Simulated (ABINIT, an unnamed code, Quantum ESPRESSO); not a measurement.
# One structure in several programs: Na3BrO (P1, 5 atoms in the cell)

Self-consistent single point.

```yaml
crystal:
  lattice:
    - [4.53313, 0.00000, 0.00000]
    - [0.00000, 4.53313, 0.00000]
    - [0.00000, 0.00000, 4.53313]
  atoms:
    - { symbol: Na, position: [0.99079, 0.51104, 0.48914] }
    - { symbol: Na, position: [0.50130, 0.00436, 0.49503] }
    - { symbol: Na, position: [0.52170, 0.49420, 0.98213] }
    - { symbol: Br, position: [0.98300, 0.98813, 0.99949] }
    - { symbol: O, position: [0.50320, 0.50228, 0.53421] }
```

All programs got the same cell, k-point mesh and kind of occupations (in the unnamed code's words: kpoints.mp_grid.grid = 4 4 4; scf.occupations.method = fermi_dirac; scf.occupations.width = 0.05 eV); potentials, basis and cutoffs are each program's usual ones.

```
code                                                                                       model  pressure (GPa)  largest force (eV/Å)  gap on the mesh (eV)  cutoff
----------------  ------------------------------------------------------------------------------  --------------  --------------------  --------------------  ------
unnamed                                                          PBEsol, PAW files made with PBE            1.05                 1.522                 1.917  420 eV
ABINIT            PBEsol, norm-conserving pseudopotentials (PseudoDojo nc-sr-04 PBEsol standard)            1.15                 1.522                 1.922   88 Ry
Quantum ESPRESSO                            PBEsol, GBRV 1.5 ultrasoft (PBESOL) pseudopotentials            1.48                 1.589                 1.917   40 Ry
```

Size of the force on each atom (eV/Å): Sizes of forces hide their directions.

| code | Na1 | Na2 | Na3 | Br4 | O5 |
|---|---|---|---|---|---|
| unnamed code | 0.385 | 0.115 | 1.277 | 0.181 | 1.522 |
| ABINIT | 0.386 | 0.123 | 1.276 | 0.181 | 1.522 |
| Quantum ESPRESSO | 0.398 | 0.115 | 1.353 | 0.184 | 1.589 |

Gaps are read on the mesh.

The spread over the programs that give each value: pressure within 0.43 GPa; largest force within 0.067 eV/Å; gap on the mesh within 0.005 eV.

The starting cell comes from a database of computed structures (which also holds hypothetical and non-ambient phases and stackings), without a prior relaxation at this level. Its atoms were displaced at random from the sites of space group no. 221. On the unnamed code's run: In the base run, forces exceed 1 eV/Å.

Q: Why do the programs differ, and what cannot be compared?

A: Differences of this kind can come from the potentials, where these differ, and from what each basis and cutoff leave unconverged. The zero of total energies and Fermi levels follows the potentials and each program's conventions, so they are not compared here. The unnamed code's pressure is given at a fixed set of plane waves, as the other plane-wave codes print theirs; with its correction for the finite basis it is 1.14 GPa.

The unnamed code is an electronic-structure program.

Keys are those of the unnamed code.
